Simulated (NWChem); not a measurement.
|  | SMILES | formula | geometry optimised at |
|---|---|---|---|
| A | [NH2][Be][SH] | BeNH3S | B3LYP/6-31G* (spherical d) |
| B | [SnH]([OH])([Cl])[Cl] | SnH2OCl2 | PBE0/def2-SVP |
| C | O=C[Si@@](O)(F)[SiH3] | CH5FO2Si2 | PBE0/def2-SVP |
| D | [F][Zn][SeH] | ZnHSeF | PBE0/def2-SVP |

**Question.** Rank by lowest singlet excitation energy, lowest first, as NWChem gives it at Hartree-Fock/def2-SVP, CIS; def2 core potentials past Kr. Flexible species stand in one conformer each, which need not be the lowest.

**Answer.** C (3.76 eV), D (5.74 eV), A (6.68 eV), B (7.64 eV)
